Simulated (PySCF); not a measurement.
Ge(H)2(SeH)2 (GeH4Se2), SMILES [SeH][GeH2][SeH]. Coordinates come from a PBE0-D3(BJ)/def2-SVP optimisation. This is a generated structure with no PubChem entry under its InChIKey; it may be hypothetical. Other conformers were not sampled.

Give the equilibrium geometry at PBE0-D3(BJ)/def2-SVP (PySCF confirms it by a frequency run) as Cartesian coordinates in Å, and its point group. (Estimate from the structure and the level; the computed values follow.)

This is not unique; one that fits is point group C2.
```xyz
7

Ge     0.0000     0.0000     0.8763
Se    -1.9584    -0.0265    -0.4298
Se     1.9584     0.0265    -0.4298
H     -0.0983    -1.2681     1.7403
H      0.0983     1.2681     1.7403
H     -1.5767     1.1991    -1.1482
H      1.5767    -1.1991    -1.1482
```
